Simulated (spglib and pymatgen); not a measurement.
# ScTa(PbO3)2 structure problem

```yaml
crystal:
  lattice:
    - [0.00000, 4.10525, 4.10525]
    - [4.10525, 0.00000, 4.10525]
    - [4.10525, 4.10525, 0.00000]
  atoms:
    - { symbol: Sc, position: [0.00000, 0.00000, 0.00000] }
    - { symbol: Ta, position: [0.50000, 0.50000, 0.50000] }
    - { symbol: Pb, position: [0.25000, 0.25000, 0.25000] }
    - { symbol: Pb, position: [0.75000, 0.75000, 0.75000] }
    - { symbol: O, position: [0.25618, 0.25618, 0.74382] }
    - { symbol: O, position: [0.74382, 0.74382, 0.25618] }
    - { symbol: O, position: [0.74382, 0.25618, 0.25618] }
    - { symbol: O, position: [0.25618, 0.74382, 0.74382] }
    - { symbol: O, position: [0.25618, 0.74382, 0.25618] }
    - { symbol: O, position: [0.74382, 0.25618, 0.74382] }
```

Question: Write the same structure as an XYZ file.

Answer: 
```xyz
10
Lattice="0.0000 4.1053 4.1053 4.1053 0.0000 4.1053 4.1053 4.1053 0.0000" Properties=species:S:1:pos:R:3 pbc="T T T"
Sc     0.0000     0.0000     0.0000
Ta     4.1053     4.1053     4.1053
Pb     2.0526     2.0526     2.0526
Pb     6.1579     6.1579     6.1579
O      4.1053     4.1053     2.1034
O      4.1053     4.1053     6.1071
O      2.1034     4.1053     4.1053
O      6.1071     4.1053     4.1053
O      4.1053     2.1034     4.1053
O      4.1053     6.1071     4.1053
```

Coordinates from mp-550579 of the Materials Project (computed, not measured). Worked out with spglib and pymatgen to 0.01 Å.
